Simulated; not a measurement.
DFT, PBE, plane waves, the program's default PAW files: fcc Al, atoms displaced (Al108), 108 atoms. Basis and mesh were picked for this test and aren't claimed converged.

```json
{
 "cell": "12.15, 12.15, 12.15 Å; 90, 90, 90°",
 "distance_to_the_nearest_atom": "2.72 to 2.83 Å",
 "task": "single point",
 "k mesh": "2×2×2",
 "hamiltonian.xc": "pbe",
 "kind_of_files": "paw",
 "scf.occupations.method": "fermi_dirac",
 "scf.occupations.width": "0.1 eV",
 "output.forces": "true",
 "accuracy": "medium (default)",
 "basis.precision": "auto (default)",
 "basis.xc_grid": "2 (default)",
 "scf.eigensolver.kind": "auto (default)",
 "scf.mixing.algorithm": "auto (default)",
 "scf.mixing.preconditioner": "auto (default)",
 "scf.convergence.dr2_threshold": "1e-06 (default)",
 "scf.lower_state_search": "light (default)",
 "k-points after symmetry": "8",
 "bands_at_the_start": "270",
 "electrons": "324",
 "plane waves at Γ": "35033",
 "cutoff (eV)": "420",
 "FFT grid": "90×90×90",
 "symmetry_operations": "1"
}
```

Machine: one whole node with four NVIDIA GB200 cards and two Grace (Neoverse V2) sockets of 72 cores, of which 136 in all may be used; each card has its host threads on the socket beside it.

Times are medians of repeated runs, from launch to exit, start-up of the cards included. No other job ran on the node; its own services took about 4 cores, and under one core (or 1.5 %) of those that a run was pinned to. Unless noted, each process is bound to its own block of adjacent cores. Build: release build for Arm (Neoverse V2), with CUDA, one process with threads. Other compilers and libraries give other times. Scratch files lie in a memory file system.

Many jobs like this one are to be run. Ways to fill the node:
- 136 CPU threads, no card
- 4 copies of 1 card, 32 host threads
- 4 cards, 128 host threads
- 2 copies of 2 cards, 64 host threads
- 4 copies of 34 CPU threads, no card

Question: Which way finishes the most jobs an hour?

Answer: 4 copies of 1 card, 32 host threads: 3200 jobs an hour. At the low end 136 CPU threads, no card gives 720. Alone on the node a one-card run takes 1.7 s, beside three others 4.5 s; the program's phases hold 0.64 s and 0.77 s of these, launch, set-up ahead of the first cycle and exit 0.94 s and 2.8 s (of the first copy).

```csv
way,time till all copies end,in the phases,jobs an hour
"4 copies of 1 card, 32 host threads",4.5 s,0.77 s,3200
"2 copies of 2 cards, 64 host threads",3.9 s,0.46 s,1900
"4 copies of 34 CPU threads, no card",9.8 s,9.3 s,1500
"4 cards, 128 host threads",4.2 s,0.47 s,860
"136 CPU threads, no card",5.0 s,4.2 s,720
```

Keys are those of the program.
